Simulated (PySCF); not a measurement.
Gas-phase reaction: GaH2Cl + 2 Cl ⇌ GaHCl2 + HCl

Method: PySCF energies plus ideal-gas RRHO corrections (1 bar). † marks an energy on the PBE0/def2-TZVP geometry and frequencies; other levels use their own. 6-31G* has spherical d functions here. Open shells (unrestricted): Cl (multiplicity 2); the rest are closed-shell singlets. Spin-orbit splitting is ignored; it lowers the true energy and changes the entropy of Cl. Ga: all electrons, no relativistic terms. GaH2Cl, GaHCl2: computed as isolated molecules; such fragments, hydroxides, amides, oligomers or adducts are transient or little studied in the gas.

HF/6-31G* gives ΔH°(298 K) = -349 kJ.

### Question
What do PBE0/def2-TZVP, ωB97X-V/def2-TZVP†, M06-2X/def2-TZVP† give?

### Answer
PBE0/def2-TZVP: -531 kJ; ωB97X-V/def2-TZVP†: -530 kJ; M06-2X/def2-TZVP†: -543 kJ. For scale, ΔH°(298 K) is -349 kJ at this level, -536 kJ at ωB97M-V/def2-TZVP†, and runs from -620 to -349 kJ over the 20 levels computed († marks an energy on the PBE0/def2-TZVP geometry).
